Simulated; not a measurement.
Worked example: self-consistent single point of InP (F-43m, 2 atoms in the cell) in the unnamed code.

Level of theory: PBE0 (plane waves, PAW; the unnamed code).

```
InP
1.0
    0.00000     2.91153     2.91153
    2.91153     0.00000     2.91153
    2.91153     2.91153     0.00000
In P
1 1
Cartesian
  0.00000   0.00000   0.00000
  1.45577   1.45577   1.45577
```

Reference input (self-consistent single point, DFT, PBE0, plane waves, default PAW files): basis.ecutwfc = 420 eV; kpoints.mp_grid.grid = 7 7 7; hamiltonian.xc = pbe0; hamiltonian.pseudopotentials = {kind: paw}, with the files named one by one; scf.occupations.method = gaussian; scf.occupations.width = 0.02 eV. This run's input differs from it in these lines:

Input for the unnamed code:
```diff
@@ -10,3 +10,3 @@
 basis:
-  ecutwfc: 420.0
+  ecutwfc: 335.0
 kpoints:
```

Output (repeated stretches shortened):

```
   [... inner SCF lines left out ...]
SCF 1 stopped early in 3 iterations: F = -6353.933365 eV  dr2 = 3.29e-5
Functional: x = 0.75 pbe(κ = 0.804, μ = 0.2195149727645171) + 0.25 exact, c = pbe(β = 0.06672455060314922)
Exchange kernel: α = 0.2500, full range, Wigner–Seitz truncation, v(0) = 22858.0045 eV·Å³, q-mesh 7×7×7, nearest image of the exchange supercell L = 28.82 Å, …
SCF 2 stopped early in 5 iterations: F = -6357.954178 eV  dr2 = 7.69e-6
hybrid outer 1: dexx = +9.229e-3 eV, tail = 2.67e-5 eV
Exchange kernel: α = 0.2500, full range, Wigner–Seitz truncation, v(0) = 22858.0045 eV·Å³, q-mesh 7×7×7, nearest image of the exchange supercell L = 28.82 Å, …
SCF 3 converged in 4 iterations: F = -6357.954164 eV  dr2 = 3.52e-9
hybrid outer 2: dexx = +4.555e-7 eV, tail = 1.29e-8 eV, Δε = 1.68e-3 eV (about 6.15e-5 eV left of the loop's levels)
hybrid SCF converged: 2 outer / 9 inner (+3 warm-up), last move |dexx| = 4.56e-7 eV, tail = 1.29e-8 eV
Stability not checked (fock_operator)
Free energy (F): -6357.954164 eV
Frozen-core exchange: fock
Internal energy: -6357.954164 eV  (E = F + TS)
E sigma→0 (E₀):  -6357.954164 eV
Fermi energy:    7.610592 eV
--- Forces (eV/Å), atoms counted from 1 ---
  atom   1  In     0.00000000    -0.00000000     0.00000000
  atom   2  P     -0.00000000    -0.00000000    -0.00000000
--- Stress (GPa, compression-positive) ---
        2.890226       0.000000      -0.000000
        0.000000       2.890226       0.000000
       -0.000000       0.000000       2.890226
  P = ⅓ Tr σ = 2.8902 GPa (28.902 kbar)
  The stress holds the Pulay correction. Without it, at fixed plane waves, as pw.x and ABINIT print it: P = 2.2350 GPa
```

The run converged, with 12 iterations in all over 3 SCF loops. Against the reference run the free energy rises by 9.2 meV/atom, the pressure moves little (2.84 to 2.89 GPa) and the gap on the mesh moves little (2.219 to 2.225 eV).

The starting cell comes from a database of computed structures (which also holds hypothetical and non-ambient phases and stackings), without a prior relaxation at this level. Its lattice was rescaled by a random factor within 2.5 % of one. The unnamed code's pressure includes its estimate of the finite-basis (Pulay) stress. Without the estimate this run gives 2.23 GPa. The cutoff lies below the one recommended for these files.

Cost on one core of a shared machine: roughly 30 s.
